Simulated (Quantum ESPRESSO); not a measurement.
Worked example: self-consistent single point of Bi2Te3 (R-3m, 5 atoms in the cell) in Quantum ESPRESSO

Method: PBE, GBRV 1.5 ultrasoft (PBE) pseudopotentials (plane waves; Quantum ESPRESSO).

The input file:

```fortran
&control
  calculation = 'scf'
  prefix = 'run'
  outdir = './tmp'
  pseudo_dir = './'
  tprnfor = .true.
  tstress = .true.
/
&system
  ibrav = 5
  celldm(1) = 19.89045705
  celldm(4) = 0.9125502612
  nat = 5
  ntyp = 2
  ecutwfc = 40
  ecutrho = 200
  occupations = 'smearing'
  smearing = 'fd'
  degauss = 0.000734986
/
&electrons
  conv_thr = 1.0d-10
/
ATOMIC_SPECIES
Bi   208.9804  bi_pbe_v1.uspp.F.UPF
Te   127.6000  te_pbe_v1.uspp.F.UPF
ATOMIC_POSITIONS angstrom
Bi    0.00000000    0.00000000   12.25697971
Bi    0.00000000    0.00000000   18.38546956
Te    0.00000000    0.00000000    0.00000000
Te    0.00000000    0.00000000    6.43491435
Te    0.00000000    0.00000000   24.20753492
K_POINTS automatic
3 3 3  0 0 0
```

Output (repeated stretches shortened):

```
     G-vector sticks info
     --------------------
     sticks:   dense  smooth     PW     G-vecs:    dense   smooth      PW
     Sum        2569    2063    619                55281    39533    6439

     bravais-lattice index     =            5
     lattice parameter (alat)  =      19.8905  a.u.
     unit-cell volume          =    1156.6708 (a.u.)^3
     number of atoms/cell      =            5
     number of atomic types    =            2
     number of electrons       =        48.00
     number of Kohn-Sham states=           29
     kinetic-energy cutoff     =      40.0000  Ry
     charge density cutoff     =     200.0000  Ry
     scf convergence threshold =      1.0E-10
     mixing beta               =       0.7000
     number of iterations used =            8  plain     mixing
     Exchange-correlation= SLA  PW   PBE  PBE
                           (   1   4   3   4   0   0   0)

     crystal axes: (cart. coord. in units of alat)
               a(1) = (   0.209105  -0.120727   0.970412 )
               a(2) = (   0.000000   0.241454   0.970412 )
               a(3) = (  -0.209105  -0.120727   0.970412 )

     reciprocal axes: (cart. coord. in units 2 pi/alat)
               b(1) = (  2.391144 -1.380528  0.343497 )
               b(2) = (  0.000000  2.761055  0.343497 )
               b(3) = ( -2.391144 -1.380528  0.343497 )

     ./bi_pbe_v1.uspp.F.UPF
     Pseudo is Ultrasoft + core correction, Zval = 15.0
     Using radial grid of  899 points,  6 beta functions with:
     Q(r) pseudized with  6 coefficients,  rinner =    1.000   1.000   1.000
                                                       1.000   1.000

     ./te_pbe_v1.uspp.F.UPF
     Pseudo is Ultrasoft + core correction, Zval =  6.0
     Using radial grid of  891 points,  5 beta functions with:
     Q(r) pseudized with  6 coefficients,  rinner =    1.800   1.800   1.800
                                                       1.800   1.800

     atomic species   valence    mass     pseudopotential
     Bi               15.00   208.98040     Bi( 1.00)
     Te                6.00   127.60000     Te( 1.00)

     12 Sym. Ops., with inversion, found

   Cartesian axes

     site n.     atom                  positions (alat units)
         1        Bi     tau(   1) = (   0.0000000   0.0000000   1.1644948  )
         2        Bi     tau(   2) = (   0.0000000   0.0000000   1.7467423  )
         3        Te     tau(   3) = (   0.0000000   0.0000000   0.0000000  )
         4        Te     tau(   4) = (   0.0000000   0.0000000   0.6113598  )
         5        Te     tau(   5) = (   0.0000000   0.0000000   2.2998773  )

     number of k points=     6  Fermi-Dirac smearing, width (Ry)=  0.0007
                       cart. coord. in units 2pi/alat
        k(    1) = (   0.0000000   0.0000000   0.0000000), wk =   0.0740741
        k(    2) = (  -0.7970480  -0.4601759   0.1144989), wk =   0.4444444
        k(    3) = (  -0.7970480   0.4601759   0.2289977), wk =   0.4444444
        k(    4) = (   0.7970480   1.3805277   0.0000000), wk =   0.4444444
        k(    5) = (   0.0000000   0.0000000   0.3434966), wk =   0.1481481
        k(    6) = (   1.5940960   0.9203518   0.1144989), wk =   0.4444444

     Dense  grid:    55281 G-vectors     FFT dimensions: (  90,  90,  90)

     Smooth grid:    39533 G-vectors     FFT dimensions: (  81,  81,  81)

     Initial potential from superposition of free atoms

     starting charge      45.9993, renormalised to      48.0000

     negative rho (up, down):  8.730E-02 0.000E+00

     Self-consistent Calculation

     iteration #  1     ecut=    40.00 Ry     beta= 0.70
     Davidson diagonalization with overlap
     ethr =  1.00E-02,  avg # of iterations =  2.5

     negative rho (up, down):  7.995E-02 0.000E+00

     total energy              =    -449.71019997 Ry
     estimated scf accuracy    <       0.92710013 Ry

     iteration #  2     ecut=    40.00 Ry     beta= 0.70
     Davidson diagonalization with overlap
     ethr =  1.93E-03,  avg # of iterations =  4.0

     negative rho (up, down):  8.188E-02 0.000E+00

     total energy              =    -449.33877381 Ry
     estimated scf accuracy    <       3.25779309 Ry

     iteration #  3     ecut=    40.00 Ry     beta= 0.70
     Davidson diagonalization with overlap
     ethr =  1.93E-03,  avg # of iterations =  4.5

     negative rho (up, down):  8.449E-02 0.000E+00

     total energy              =    -449.82856225 Ry
     estimated scf accuracy    <       2.85300308 Ry

   [... 9 blocks of this kind left out ...]

     iteration # 13     ecut=    40.00 Ry     beta= 0.70
     Davidson diagonalization with overlap
     ethr =  8.31E-13,  avg # of iterations =  2.5

     negative rho (up, down):  8.457E-02 0.000E+00

     total energy              =    -450.12533554 Ry
     estimated scf accuracy    <          1.9E-10 Ry

     iteration # 14     ecut=    40.00 Ry     beta= 0.70
     Davidson diagonalization with overlap
     ethr =  4.02E-13,  avg # of iterations =  1.8

     negative rho (up, down):  8.457E-02 0.000E+00

     End of self-consistent calculation

          k = 0.0000 0.0000 0.0000 (  4947 PWs)   bands (ev):

   -15.6565 -15.6565 -15.6556 -15.6556 -15.6469 -15.6453 -15.6431 -15.6431
   -15.6417 -15.6417  -5.7228  -5.0348  -3.7870  -1.3777  -0.9082   5.2428
     5.4781   5.8411   5.8411   5.8553   5.8553   6.6871   6.6871   7.5276
     7.8328   8.1994   8.1994   9.4925   9.6732

          k =-0.7970-0.4602 0.1145 (  4938 PWs)   bands (ev):

   -15.6622 -15.6602 -15.6489 -15.6487 -15.6475 -15.6466 -15.6422 -15.6408
   -15.6401 -15.6387  -4.7962  -4.3213  -3.2310  -2.3970  -1.7135   2.9708
     3.9479   4.1693   4.6198   4.9824   5.0236   6.1600   6.6252   6.9184
     8.3960   8.8192   9.3433  10.2513  10.6360

   [... 4 blocks of this kind left out ...]

     the Fermi energy is     7.6802 ev

!    total energy              =    -450.12533554 Ry
     estimated scf accuracy    <          9.9E-12 Ry
     smearing contrib. (-TS)   =      -0.00000000 Ry
     internal energy E=F+TS    =    -450.12533554 Ry

     The total energy is F=E-TS. E is the sum of the following terms:
     one-electron contribution =    -145.96517794 Ry
     hartree contribution      =      97.75135768 Ry
     xc contribution           =    -172.52951521 Ry
     ewald contribution        =    -229.38200006 Ry

     convergence has been achieved in  14 iterations

     negative rho (up, down):  8.457E-02 0.000E+00

     Forces acting on atoms (cartesian axes, Ry/au):

     atom    1 type  1   force =     0.00000000    0.00000000   -0.00033465
     atom    2 type  1   force =     0.00000000    0.00000000    0.00033465
     atom    3 type  2   force =     0.00000000    0.00000000    0.00000000
     atom    4 type  2   force =    -0.00000000    0.00000000    0.00492697
     atom    5 type  2   force =     0.00000000    0.00000000   -0.00492697

     Total force =     0.006984     Total SCF correction =     0.000014

     negative rho (up, down):  8.457E-02 0.000E+00
          total   stress  (Ry/bohr**3)                   (kbar)     P=       11.98
   0.00010871   0.00000000   0.00000000           15.99        0.00        0.00
   0.00000000   0.00010871   0.00000000            0.00       15.99        0.00
   0.00000000   0.00000000   0.00002698            0.00        0.00        3.97

   JOB DONE.
```

The run converged in 14 iterations.

The starting cell has typed, rounded lattice constants, without a prior relaxation at this level. Its lattice was rescaled by up to half a per cent.

Cost on one core of a shared machine: roughly 2 min.
